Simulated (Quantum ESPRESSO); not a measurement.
# Input and output of a self-consistent single point for Hg (P1, 3 atoms in the cell) (Quantum ESPRESSO)

Level of theory: LDA (PZ), GBRV 1.5 ultrasoft (LDA) pseudopotentials (plane waves; Quantum ESPRESSO 7.5).

Input as run:

```fortran
&control
  calculation = 'scf'
  prefix = 'run'
  outdir = './out'
  pseudo_dir = './'
  tprnfor = .true.
  tstress = .true.
/
&system
  ibrav = 0
  celldm(1) = 10.3305658055
  nat = 3
  ntyp = 1
  ecutwfc = 40
  ecutrho = 200
  occupations = 'smearing'
  smearing = 'fermi-dirac'
  degauss = 0.0073499
/
&electrons
  conv_thr = 1.0d-10
  mixing_beta = 0.3
/
ATOMIC_SPECIES
Hg   200.5920  hg_lda_v1.uspp.F.UPF
ATOMIC_POSITIONS crystal
Hg    0.3030270000    0.6589520000    0.4828880000
Hg    0.6780850000    0.3406730000    0.4974520000
Hg    0.0188880000    0.0003750000    0.0196590000
K_POINTS automatic
5 5 7  0 0 0
CELL_PARAMETERS alat
   1.0000000000     0.0000000000     0.0000000000
  -0.5000000000     0.8660253901     0.0000000000
   0.0000000000     0.0000000000     0.5826586423
```

The program printed (abridged):

```
     G-vector sticks info
     --------------------
     sticks:   dense  smooth     PW     G-vecs:    dense   smooth      PW
     Sum        1483    1165    349                26565    18937    3109

     bravais-lattice index     =            0
     lattice parameter (alat)  =      10.3306  a.u.
     unit-cell volume          =     556.3104 (a.u.)^3
     number of atoms/cell      =            3
     number of atomic types    =            1
     number of electrons       =        36.00
     number of Kohn-Sham states=           22
     kinetic-energy cutoff     =      40.0000  Ry
     charge density cutoff     =     200.0000  Ry
     scf convergence threshold =      1.0E-10
     mixing beta               =       0.3000
     number of iterations used =            8  plain     mixing
     Exchange-correlation= SLA  PZ   NOGX NOGC
                           (   1   1   0   0   0   0   0)

     crystal axes: (cart. coord. in units of alat)
               a(1) = (   1.000000   0.000000   0.000000 )
               a(2) = (  -0.500000   0.866025   0.000000 )
               a(3) = (   0.000000   0.000000   0.582659 )

     reciprocal axes: (cart. coord. in units 2 pi/alat)
               b(1) = (  1.000000  0.577350 -0.000000 )
               b(2) = (  0.000000  1.154701  0.000000 )
               b(3) = (  0.000000 -0.000000  1.716271 )

     ./hg_lda_v1.uspp.F.UPF
     Pseudo is Ultrasoft + core correction, Zval = 12.0
     Using radial grid of  985 points,  6 beta functions with:
     Q(r) pseudized with  8 coefficients,  rinner =    2.000   2.000   2.000
                                                       2.000   2.000

     atomic species   valence    mass     pseudopotential
     Hg               12.00   200.59200     Hg( 1.00)

     No symmetry found

   Cartesian axes

     site n.     atom                  positions (alat units)
         1        Hg     tau(   1) = (  -0.0264490   0.5706692   0.2813589  )
         2        Hg     tau(   2) = (   0.5077485   0.2950315   0.2898447  )
         3        Hg     tau(   3) = (   0.0187005   0.0003248   0.0114545  )

     number of k points=    88  Fermi-Dirac smearing, width (Ry)=  0.0073
                       cart. coord. in units 2pi/alat
        k(    1) = (   0.0000000   0.0000000   0.0000000), wk =   0.0114286
        k(    2) = (   0.0000000   0.0000000   0.2451815), wk =   0.0228571
        k(    3) = (   0.0000000   0.0000000   0.4903631), wk =   0.0228571
   [... 85 lines left out ...]

     Dense  grid:    26565 G-vectors     FFT dimensions: (  48,  48,  27)

     Smooth grid:    18937 G-vectors     FFT dimensions: (  45,  45,  25)

     Initial potential from superposition of free atoms

     starting charge      35.9999, renormalised to      36.0000

     Self-consistent Calculation

     iteration #  1     ecut=    40.00 Ry     beta= 0.30
     Davidson diagonalization with overlap
     ethr =  1.00E-02,  avg # of iterations =  4.1

     Threshold (ethr) on eigenvalues was too large:
     Diagonalizing with lowered threshold

     Davidson diagonalization with overlap
     ethr =  5.31E-05,  avg # of iterations =  6.8

     total energy              =    -322.51778618 Ry
     estimated scf accuracy    <       0.02499539 Ry

     iteration #  2     ecut=    40.00 Ry     beta= 0.30
     Davidson diagonalization with overlap
     ethr =  6.94E-05,  avg # of iterations =  2.0

     total energy              =    -322.51883387 Ry
     estimated scf accuracy    <       0.00433576 Ry

     iteration #  3     ecut=    40.00 Ry     beta= 0.30
     Davidson diagonalization with overlap
     ethr =  1.20E-05,  avg # of iterations =  2.3

     total energy              =    -322.51881366 Ry
     estimated scf accuracy    <       0.00100237 Ry

   [... 7 blocks of this kind left out ...]

     iteration # 11     ecut=    40.00 Ry     beta= 0.30
     Davidson diagonalization with overlap
     ethr =  5.58E-13,  avg # of iterations =  4.4

     total energy              =    -322.51892060 Ry
     estimated scf accuracy    <          4.0E-10 Ry

     iteration # 12     ecut=    40.00 Ry     beta= 0.30
     Davidson diagonalization with overlap
     ethr =  5.58E-13,  avg # of iterations =  2.0

     End of self-consistent calculation

          k = 0.0000 0.0000 0.0000 (  2341 PWs)   bands (ev):

     0.5725   1.2766   1.6705   1.8104   2.0296   2.1303   2.1477   2.2877
     2.3437   2.3709   2.4178   2.4931   2.5916   2.6803   3.0275   3.0422
     7.1682   7.5112  10.0215  10.1531  10.7552  10.9124

          k = 0.0000 0.0000 0.2452 (  2388 PWs)   bands (ev):

     0.8814   1.5121   1.9152   1.9501   2.0376   2.0694   2.1050   2.1438
     2.2003   2.2171   2.4756   2.5969   2.6442   2.6860   2.9682   2.9811
     7.3037   7.7155  10.4012  10.5765  11.1036  11.2753

   [... 86 blocks of this kind left out ...]

     the Fermi energy is     8.4541 ev

!    total energy              =    -322.51892060 Ry
     estimated scf accuracy    <          2.5E-12 Ry
     smearing contrib. (-TS)   =      -0.00112640 Ry
     internal energy E=F+TS    =    -322.51779420 Ry

     The total energy is F=E-TS. E is the sum of the following terms:
     one-electron contribution =     -44.66249074 Ry
     hartree contribution      =      55.66188130 Ry
     xc contribution           =    -115.69052581 Ry
     ewald contribution        =    -217.82665896 Ry

     convergence has been achieved in  12 iterations

     Forces acting on atoms (cartesian axes, Ry/au):

     atom    1 type  1   force =     0.00904133    0.00328715   -0.00011874
     atom    2 type  1   force =    -0.00740584   -0.00440531   -0.00022819
     atom    3 type  1   force =    -0.00163549    0.00111816    0.00034693

     Total force =     0.013073     Total SCF correction =     0.000007

          total   stress  (Ry/bohr**3)                   (kbar)     P=      -43.07
  -0.00026429   0.00003011   0.00000056          -38.88        4.43        0.08
   0.00003011  -0.00029564  -0.00000140            4.43      -43.49       -0.21
   0.00000056  -0.00000140  -0.00031851            0.08       -0.21      -46.85

   JOB DONE.
```

The run converged in 12 iterations.

The starting cell comes from a database of computed structures (which also holds hypothetical and non-ambient phases and stackings), without a prior relaxation at this level. Its atoms were displaced at random from the sites of space group no. 191. With a pressure of about -4 GPa the cell is away from its equilibrium volume at this level.

Cost on one core of a shared machine: roughly 60 s.
